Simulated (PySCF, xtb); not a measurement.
Homolysis of single bonds, series silaethenyl-X. Gas-phase values, no solvent. One relaxed conformer stands for each flexible species; it need not be the lowest. Strings in code marks are SMILES.

Quantity: homolytic bond dissociation enthalpy at 298 K (no spin–orbit term), in kcal/mol. Enthalpy corrections at 298 K come from GFN2-xTB frequencies (xtb).

Level 1: B3LYP/LANL2DZ // PBE0-D3(BJ)/def2-TZVP (PySCF)
Level 2: BP86/6-31G* // PBE0-D3(BJ)/def2-TZVP (PySCF)
Level 3: M06-2X/6-31G* // PBE0-D3(BJ)/def2-TZVP (PySCF)
Level 4: PBE/6-31G* // PBE0-D3(BJ)/def2-TZVP (PySCF)

```
species                                                                      level 2  level 3  level 4
---------------------------------------------------------------------------  -------  -------  -------
Si–S bond of `C=[SiH]S` (C–Si–S–H torsion 0°), giving `C=[SiH]` and `[SH]`      83.1     84.4     84.9
Si–Br bond of `C=[SiH]Br`, giving `C=[SiH]` and `[Br]`                          90.6     86.9     91.9
Si–S bond of `C=[SiH]SC` (C–Si–S–C torsion 0°), giving `C=[SiH]` and `C[S]`     78.5     81.9     80.5
Si–Cl bond of `C=[SiH]Cl`, giving `C=[SiH]` and `[Cl]`                         101.8    102.9    103.3
```

What does level 1 give for each?


- Si–S bond of `C=[SiH]S` (C–Si–S–H torsion 0°), giving `C=[SiH]` and `[SH]`: 62.8
- Si–Br bond of `C=[SiH]Br`, giving `C=[SiH]` and `[Br]`: 66.4
- Si–S bond of `C=[SiH]SC` (C–Si–S–C torsion 0°), giving `C=[SiH]` and `C[S]`: 59.8
- Si–Cl bond of `C=[SiH]Cl`, giving `C=[SiH]` and `[Cl]`: 77.6
